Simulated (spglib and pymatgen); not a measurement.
Space group Immm (No. 71); a = 7.482 Å, b = 8.191 Å, c = 13.193 Å, α = β = γ = 90.00°

```tsv
atom	site	symmetry	x	y	z
Rb	4f	2mm	0.2348	0.5000	0.0000
Li	16o	1	0.2738	0.1551	0.1336
Li	8l	m..	0.0000	0.3538	0.2315
Li	4h	m2m	0.5000	0.1545	0.0000
Tb	2a	mmm	0.0000	0.0000	0.0000
Tb	4i	mm2	0.0000	0.0000	0.2704
O	8m	.m.	0.2985	0.0000	0.2484
O	4e	2mm	0.2980	0.0000	0.0000
O	8l	m..	0.0000	0.2205	0.3725
O	8l	m..	0.0000	0.1844	0.1313
```

Primitive lattice vectors (Å):
```
-3.7412   4.0955   6.5964
 3.7412  -4.0955   6.5964
 3.7412   4.0955  -6.5964
```

Compute the reciprocal basis b1, b2, b3 (a_i·b_j = 2π δ_ij).

rows in 1/Å:
```
0.0000  0.7671  0.4763
0.8397  0.0000  0.4763
0.8397  0.7671  0.0000
```

Zone volume 0.6136 Å⁻³.

Reduce the Γ-centred 6×6×6 Monkhorst–Pack mesh by symmetry and time reversal: how many points are left?

46 of 216.

Structure: Materials Project mp-556675, relaxed with DFT. (spglib and pymatgen; tolerance 0.01 Å.)
